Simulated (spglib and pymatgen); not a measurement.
Total pair distribution g(r) of the ideal crystal, all pairs weighted alike, broadened by a Gaussian of σ = 0.08 Å:

(r (Å), g(r)): (0.6, 0.00); (0.7, 0.01); (0.8, 0.27); (0.9, 1.79); (1.0, 2.60); (1.1, 0.80); (1.2, 0.05); (1.3, 0.00); (1.4, 0.00); (1.5, 0.00); (1.6, 0.00); (1.7, 0.00); (1.8, 0.06); (1.9, 0.67); (2.0, 1.71); (2.1, 1.21); (2.2, 0.57); (2.3, 0.82); (2.4, 1.18); (2.5, 1.14); (2.6, 1.02); (2.7, 1.19); (2.8, 0.77); (2.9, 0.61); (3.0, 0.68); (3.1, 1.17); (3.2, 2.03); (3.3, 2.11); (3.4, 1.29); (3.5, 0.66); (3.6, 0.33); (3.7, 0.50); (3.8, 1.24); (3.9, 1.90); (4.0, 1.66); (4.1, 0.80); (4.2, 0.62); (4.3, 0.77); (4.4, 0.78); (4.5, 0.45); (4.6, 0.29); (4.7, 0.66); (4.8, 0.81); (4.9, 0.92); (5.0, 1.19); (5.1, 1.03); (5.2, 0.97); (5.3, 1.05); (5.4, 0.73); (5.5, 1.05); (5.6, 1.74); (5.7, 1.67); (5.8, 1.34); (5.9, 1.28); (6.0, 1.28)

Task: Which structure gives this pair distribution?
A. Cu2H3ClO3, C2/m (No. 12), a = 10.1226 Å, b = 6.9111 Å, c = 6.1610 Å, α = γ = 90.00°, β = 115.90°
B. CuHClO, P2₁/c (No. 14), a = 6.0086 Å, b = 6.8273 Å, c = 5.6738 Å, α = γ = 90.00°, β = 114.38°
C. CuH2(SeO3)2, P2₁/c (No. 14), a = 5.8436 Å, b = 7.4233 Å, c = 8.5061 Å, α = γ = 90.00°, β = 130.14°
D. BaH5ClO3, P4/nmm, origin choice 1 (No. 129), a = b = 4.5602 Å, c = 11.6867 Å, α = β = γ = 90.00°

Result: B, CuHClO, P2₁/c (No. 14), a = 6.0086 Å, b = 6.8273 Å, c = 5.6738 Å, α = γ = 90.00°, β = 114.38°

Other candidates: CuH2(SeO3)2, DFT-relaxed, Materials Project mp-24164; BaH5ClO3, DFT-relaxed, Materials Project mp-642834; Cu2H3ClO3, DFT-relaxed, Materials Project mp-1181656.

Coordinates from mp-643743 of the Materials Project (computed, not measured). Analysis: spglib and pymatgen, 0.01 Å.
